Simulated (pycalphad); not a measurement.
# Effect of Zr content in Al-Zr

CALPHAD calculation (pycalphad, COST 507 light-alloy database (1999)), 1 atm. The database dates from 1999; later assessments differ in places, in temperatures and in the compounds included. Phase fractions are per mole of atoms.

Task: One of these alloys has its liquidus at 1799 K, its solidus at 934 K, and holds liquid 0.51, AL3ZR 0.49 at 990 K. Which?
(A) Al-66.55Zr (wt.%)
(B) Al-32.27Zr (wt.%)
(C) Al-76.75Zr (wt.%)
(D) Al-52.58Zr (wt.%)
(E) Al-90.63Zr (wt.%)

Result: B, Al-32.27Zr (wt.%). The others: Al-52.58Zr (wt.%), liquidus 1892, solidus 934; Al-66.55Zr (wt.%), liquidus 1898, solidus 1869; Al-76.75Zr (wt.%), liquidus 1811, solidus 1765; Al-90.63Zr (wt.%), liquidus 1717, solidus 1649

Database names, with the compositions (at.%) that they take in these runs: AL3ZR: Al 75 Zr 25.
